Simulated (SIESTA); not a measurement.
SIESTA 5.4.2, DFT, PBE, numerical atomic orbitals DZP, PseudoDojo PBE standard norm-conserving (rewritten from UPF to PSML): TiCl4, long cell, atoms displaced (from the phase in space group 14, mp-30092) (Cl48Ti12), 60 atoms. Basis and mesh were picked for this test and aren't claimed converged.

```yaml
cell: 9.88, 6.61, 29.60 Å; 90, 102.1, 90°
distance_to_the_nearest_atom: 2.09 to 2.27 Å
task: scf
k mesh: 2×2×1
PAO.BasisSize: DZP
PAO.EnergyShift: 0.01 Ry
MeshCutoff: 300 Ry
ElectronicTemperature: 300 K
MaxSCFIterations: 200
SCF.DM.Tolerance: 0.0001
Diag.ParallelOverK: true
SolutionMethod: diagon (default)
Diag.Algorithm: Divide-and-Conquer (default)
SCF.H.Tolerance: 0.001 eV (default)
k-points: 4
basis_orbitals: 852
electrons: 480
real_space_mesh: 108×72×320
```

Settings of this run: SCF.Mixer.Method = Pulay, SCF.Mixer.Weight = 0.01, SCF.Mixer.History = 6, SCF.Mixer.Variant = stable, SCF.Mix = Hamiltonian; 2 ranks.

| iteration | FreeEng (eV) | dDmax | dHmax (eV) |
|---|---|---|---|
| 1 | -40784.276893 | 1.809707 | 16.839670 |
| 2 | -40788.917455 | 0.005744 | 16.270259 |
| 3 | -40830.147154 | 0.234953 | 7.757577 |
| 4 | -40834.398222 | 0.162490 | 9.118706 |
| 5 | -40781.974857 | 0.077513 | 16.610136 |
| 6 | -40850.638322 | 0.116943 | 4.871988 |
| 7 | -40855.681391 | 0.046016 | 1.029050 |
| 8 | -40848.548161 | 0.050192 | 4.892249 |
| 9 | -40851.579375 | 0.088817 | 4.195166 |
| 10 | -40855.389395 | 0.023676 | 2.124642 |
| 11 | -40854.016037 | 0.014547 | 2.922334 |
| 12 | -40855.755664 | 0.031287 | 0.983034 |
| 13 | -40855.878336 | 0.012293 | 0.289018 |
| 14 | -40855.819867 | 0.002307 | 0.555196 |
| … | … | … | … |
| 29 | -40855.900450 | 0.000040 | 0.010127 |
| 30 | -40855.900473 | 0.000087 | 0.008435 |
| 31 | -40855.900477 | 0.000081 | 0.008239 |
| 32 | -40855.900482 | 0.000050 | 0.007107 |
| 33 | -40855.900505 | 0.000078 | 0.005702 |
| 34 | -40855.900520 | 0.000058 | 0.005473 |
| 35 | -40855.900550 | 0.000134 | 0.006284 |
| 36 | -40855.900557 | 0.000033 | 0.005968 |
| … | … | … | … |
| 49 | -40855.900599 | 0.000032 | 0.001515 |
| 50 | -40855.900599 | 0.000010 | 0.001565 |
| 51 | -40855.900599 | 0.000006 | 0.001705 |
| 52 | -40855.900600 | 0.000026 | 0.001537 |
| 53 | -40855.900600 | 0.000006 | 0.001554 |
| 54 | -40855.900600 | 0.000007 | 0.001483 |
| 55 | -40855.900600 | 0.000005 | 0.001283 |
| 56 | -40855.900599 | 0.000005 | 0.000952 |

It converged after 56 SCF iterations.

Which change of one setting makes this cycle converge in far fewer steps?

One answer among several that fit: SCF.Mixer.Weight = 0.25 (13 SCF iterations) or SCF.Mixer.Weight = 0.5 (14 SCF iterations), all else kept. The other changes of this size gave: SCF.Mixer.Weight = 0.05 (20); SCF.Mixer.Weight = 0.8 (29); SCF.Mixer.Weight = 0.02 (34). The first change moves the result by: energy under 0.001 meV/atom, forces (largest component) 0.41 meV/Å, pressure 0.0010 GPa. Counts are of single runs.
